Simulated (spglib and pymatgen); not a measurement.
BaGe₂ in Pnma

Space group Pnma (No. 62); a = 9.2007 Å, b = 6.8659 Å, c = 11.7344 Å, α = 90.00°, β = 90.00°, γ = 90.00°

```
atom  site  symmetry       x       y       z
----  ----  --------  ------  ------  ------
Ba      4c       .m.  0.1553  0.7500  0.0941
Ba      4c       .m.  0.0144  0.2500  0.3088
Ge      8d         1  0.1923  0.0649  0.8521
Ge      4c       .m.  0.0790  0.7500  0.4085
Ge      4c       .m.  0.1959  0.2500  0.0391
```

Problem. Do the factor-group analysis of the Γ-point phonons.

Solution. Point group mmm, 24 atoms in the primitive cell, 72 modes. Γ = 11Ag + 7B1g + 11B2g + 7B3g + 7Au + 11B1u + 7B2u + 11B3u. Acoustic: B1u + B2u + B3u. IR active: 10B1u + 6B2u + 10B3u. Raman active: 11Ag + 7B1g + 11B2g + 7B3g. Silent: 7Au. (Labels as in phonopy's character tables, standard setting.)

Coordinates from mp-2139 of the Materials Project (computed, not measured). (spglib and pymatgen; tolerance 0.01 Å.)
